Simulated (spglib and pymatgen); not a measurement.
The cell below is in an arbitrary setting: basis, origin, orientation and order of atoms are not standard.

```
Ce6Cd4Pd13
1.0
    0.00000    -9.86075     9.86075
    4.93038    -4.93038     4.93038
   -9.86075     9.86075     0.00000
Cd Ce Pd
4 6 13
Cartesian
 -2.12824   1.75166   5.24326
 -2.12824  -3.17872  10.17364
  2.80213  -8.10909  10.17364
  2.80213  -3.17872   5.24326
  2.30821  -5.64390   7.70845
 -1.63432  -5.64390   7.70844
 -4.59343   4.21685   4.74934
 -4.59343   1.25773   7.70845
 -4.59343  -2.68479   7.70844
 -4.59343   4.21685   0.80681
 -3.07142  -0.71353   6.18644
 -3.07142   2.69484   2.77807
  0.33694  -7.16591   9.23045
 -8.00180   4.21685   4.30008
 -1.18506  -2.23553   7.70845
 -8.00180   0.80848   7.70844
  0.33694  -0.71353   2.77807
 -1.18506  -5.64390  11.11682
 -6.11544   5.73886   2.77807
 -6.11544  -0.71353   9.23045
 -4.59343   0.80848   4.30008
  0.33694  -4.12189   6.18644
 -4.59343  -2.23553  11.11682
```

Question: Find the space group, the conventional cell and the occupied Wyckoff positions.

Answer: Cubic, point group m-3m, Pearson symbol cI46; the primitive cell holds 23 atoms. Sites, in one of the equivalent choices of origin:

Space group Im-3m (No. 229); a = b = c = 9.8607 Å, α = β = γ = 90.00°

| atom | site | symmetry | x | y | z |
|---|---|---|---|---|---|
| Ce | 12e | 4m.m | 0.0000 | 0.0000 | 0.3001 |
| Cd | 8c | .-3m | 0.2500 | 0.2500 | 0.2500 |
| Pd | 2a | m-3m | 0.0000 | 0.0000 | 0.0000 |
| Pd | 24h | m.m2 | 0.0000 | 0.3457 | 0.3457 |

Structure: Materials Project mp-1190285, relaxed with DFT. Worked out with spglib and pymatgen to 0.01 Å.
